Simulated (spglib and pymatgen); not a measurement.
```
CELL_PARAMETERS angstrom
      5.02268     0.00000     0.00000
     -2.51134     4.34977     0.00000
      0.00000     0.00000     3.96039
ATOMIC_POSITIONS crystal
  La 0.00000 0.00000 0.00000
  Co 0.33333 0.66667 0.00000
  Co 0.66667 0.33333 0.00000
  Co 0.50000 0.00000 0.50000
  Co 0.50000 0.50000 0.50000
  Co 0.00000 0.50000 0.50000
```

Q: Compute the reciprocal basis b1, b2, b3 (a_i·b_j = 2π δ_ij).

A: rows in 1/Å:
```
1.2510  0.7222  0.0000
0.0000  1.4445  0.0000
0.0000  0.0000  1.5865
```

Zone volume 2.867 Å⁻³.

Q: Reduce the Γ-centred 5×5×6 Monkhorst–Pack mesh by symmetry and time reversal: how many points are left?

A: 20 of 150.

Q: Give a standard band path and its points in this reciprocal basis.

A: One answer among several that fit: the path of Hinuma et al. (seekpath, lattice type hP2): Γ–M, M–K, K–Γ, Γ–A, A–L, L–H, H–A, L–M, H–K.

```tsv
point	k1	k2	k3
Γ	0.0000	0.0000	0.0000
M	0.5000	0.0000	0.0000
K	0.3333	0.3333	0.0000
A	0.0000	0.0000	0.5000
L	0.5000	0.0000	0.5000
H	0.3333	0.3333	0.5000
```

The structure is the DFT-relaxed one (GGA, GGA+U or r2SCAN) of Materials Project entry mp-1731. Analysis: spglib and pymatgen, 0.01 Å.
